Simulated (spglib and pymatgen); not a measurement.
Given:

```xyz
9
Lattice="7.7014 0.0000 0.0000 -3.8507 6.6696 0.0000 0.0000 0.0000 4.1143" Properties=species:S:1:pos:R:3 pbc="T T T"
Ce     1.5996     2.7706     0.0000
Ce    -2.2511     3.8990     0.0000
Ce     4.5021     0.0000     0.0000
In     2.8989     5.0210     2.0572
In    -0.9518     1.6486     2.0572
In     1.9036     0.0000     2.0572
Pd     0.0000     0.0000     0.0000
Pd     3.8507     2.2232     2.0572
Pd     0.0000     4.4464     2.0572
```

**Question.** What is the symmetry of this crystal? Give space group, standard cell and sites.

**Answer.** Hexagonal, point group -6m2, Pearson symbol hP9; the primitive cell holds 9 atoms. Sites, in one of the equivalent choices of origin:

Space group P-62m (No. 189); a = 7.7014 Å, b = 7.7014 Å, c = 4.1143 Å, α = 90.00°, β = 90.00°, γ = 120.00°

```
atom  site  symmetry       x       y       z
----  ----  --------  ------  ------  ------
Ce      3f       m2m  0.0000  0.5846  0.0000
In      3g       m2m  0.7528  0.7528  0.5000
Pd      1a      -62m  0.0000  0.0000  0.0000
Pd      2d      -6..  0.3333  0.6667  0.5000
```

The structure is the DFT-relaxed one (GGA, GGA+U or r2SCAN) of Materials Project entry mp-21387. By spglib and pymatgen, symprec 0.01 Å.
